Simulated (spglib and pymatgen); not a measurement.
Total pair distribution g(r) of the ideal crystal, all pairs weighted alike, broadened by a Gaussian of σ = 0.08 Å:

| r (Å) | g(r) |
|---|---|
| 2.1 | 0.00 |
| 2.2 | 0.03 |
| 2.3 | 0.44 |
| 2.4 | 1.93 |
| 2.5 | 3.21 |
| 2.6 | 1.51 |
| 2.7 | 0.16 |
| 2.8 | 0.03 |
| 2.9 | 0.24 |
| 3.0 | 0.50 |
| 3.1 | 0.24 |
| 3.2 | 0.41 |
| 3.3 | 1.64 |
| 3.4 | 2.46 |
| 3.5 | 2.46 |
| 3.6 | 2.16 |
| 3.7 | 2.97 |
| 3.8 | 2.20 |
| 3.9 | 0.51 |
| 4.0 | 0.14 |
| 4.1 | 0.28 |
| 4.2 | 0.31 |
| 4.3 | 0.67 |
| 4.4 | 0.77 |
| 4.5 | 0.57 |
| 4.6 | 0.94 |
| 4.7 | 0.86 |
| 4.8 | 0.57 |
| 4.9 | 0.89 |
| 5.0 | 1.10 |
| 5.1 | 0.87 |
| 5.2 | 0.78 |
| 5.3 | 0.92 |
| 5.4 | 1.20 |
| 5.5 | 0.93 |
| 5.6 | 1.04 |
| 5.7 | 1.14 |
| 5.8 | 0.71 |
| 5.9 | 0.89 |
| 6.0 | 1.79 |

Which structure gives this pair distribution?
A) BaAsPd, P-6m2 (No. 187), a = b = 4.3691 Å, c = 4.7936 Å, α = β = 90.00°, γ = 120.00°
B) K2As2Pd, Cmcm (No. 63), a = 6.5180 Å, b = 14.4708 Å, c = 6.0030 Å, α = β = γ = 90.00°
C) K2PdBr6, Fm-3m (No. 225), a = b = c = 10.3131 Å, α = β = γ = 90.00°
D) K2PdF4, C2/m (No. 12), a = 9.4467 Å, b = 5.9269 Å, c = 4.2629 Å, α = γ = 90.00°, β = 91.09°

B, K2As2Pd, Cmcm (No. 63), a = 6.5180 Å, b = 14.4708 Å, c = 6.0030 Å, α = β = γ = 90.00°

Other candidates: BaAsPd, DFT-relaxed, Materials Project mp-9744; K2PdBr6, DFT-relaxed, Materials Project mp-1205761; K2PdF4, DFT-relaxed, Materials Project mp-28163.

Structure: Materials Project mp-8147, relaxed with DFT. By spglib and pymatgen, symprec 0.01 Å.
